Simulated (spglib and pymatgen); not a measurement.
```cif
data_Ba4Bi4N4O20
_chemical_formula_sum 'Ba4 Bi4 N4 O20'
_space_group_name_H-M_alt 'Cm'
_space_group_IT_number 8
_space_group_name_Hall 'C -2y'
_cell_length_a 5.92062
_cell_length_b 15.74921
_cell_length_c 6.22741
_cell_angle_alpha 90.000
_cell_angle_beta 90.317
_cell_angle_gamma 90.000
loop_
_atom_site_label
_atom_site_type_symbol
_atom_site_symmetry_multiplicity
_atom_site_Wyckoff_symbol
_atom_site_fract_x
_atom_site_fract_y
_atom_site_fract_z
_atom_site_occupancy
Ba1 Ba 4 b 0.01064 0.15434 0.00426 1
Bi1 Bi 4 b 0.00441 0.31014 0.50400 1
N1 N 2 a 0.49422 0.50000 0.49290 1
N2 N 2 a 0.49279 0.00000 0.99308 1
O1 O 4 b 0.25459 0.24949 0.72434 1
O2 O 4 b 0.25435 0.25039 0.28206 1
O3 O 2 a 0.48390 0.50000 0.28909 1
O4 O 4 b 0.49925 0.42980 0.59187 1
O5 O 4 b 0.09624 0.42978 0.99886 1
O6 O 2 a 0.27915 0.00000 0.98116 1
```

**Question.** Do the factor-group analysis of the Γ-point phonons.

**Answer.** Point group m, 16 atoms in the primitive cell, 48 modes. Γ = 26A' + 22A''. Acoustic: 2A' + A''. IR active: 24A' + 21A''. Raman active: 24A' + 21A''. Silent: none. (Labels as in phonopy's character tables, standard setting.)

**Question.** Can this crystal be polar, piezoelectric or chiral, and how many independent tensor components has it?

**Answer.** 
| Item | Result |
|---|---|
| Point group | m |
| Centre of inversion | no |
| Chiral (Sohncke) group | no |
| Spontaneous polarisation | allowed, components x, z |
| Dielectric tensor | 4 independent; non-zero ε11, ε22, ε33, ε13 |
| Piezoelectric tensor | 10 independent; non-zero d11, d12, d13, d15, d24, d26, d31, d32, d33, d35 |
| Elastic tensor | 13 independent; non-zero C11, C12, C13, C15, C22, C23, C25, C33, C35, C44, C46, C55, C66 |

(Cartesian frame: b along y, a along x; Voigt indices.)

Coordinates from mp-1228172 of the Materials Project (computed, not measured). By spglib and pymatgen, symprec 0.01 Å.
